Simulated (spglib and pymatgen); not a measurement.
## RbH3O2 in Cmc2₁

```cif
data_H12O8Rb4
_chemical_formula_sum 'Rb4 H12 O8'
_space_group_name_H-M_alt 'Cmc21'
_space_group_IT_number 36
_space_group_name_Hall 'C 2c -2'
_cell_length_a 4.22104
_cell_length_b 10.87457
_cell_length_c 5.93979
_cell_angle_alpha 90.000
_cell_angle_beta 90.000
_cell_angle_gamma 90.000
loop_
_atom_site_label
_atom_site_type_symbol
_atom_site_symmetry_multiplicity
_atom_site_Wyckoff_symbol
_atom_site_fract_x
_atom_site_fract_y
_atom_site_fract_z
_atom_site_occupancy
Rb1 Rb 4 a 0.00000 0.15368 0.76462 1
H1 H 4 a 0.00000 0.48961 0.02160 1
H2 H 8 b 0.19301 0.10790 0.29945 1
O1 O 4 a 0.00000 0.15861 0.25543 1
O2 O 4 a 0.00000 0.53340 0.36356 1
```

How many optical modes are there at Γ, of which symmetry, and which show in IR and Raman spectra?

Point group mm2, 12 atoms in the primitive cell, 36 modes. Γ = 11A1 + 7A2 + 7B1 + 11B2. Acoustic: A1 + B1 + B2. IR active: 10A1 + 6B1 + 10B2. Raman active: 10A1 + 7A2 + 6B1 + 10B2. Silent: none. (Labels as in phonopy's character tables, standard setting.)

Structure: Materials Project mp-28264, relaxed with DFT. Analysis: spglib and pymatgen, 0.01 Å.
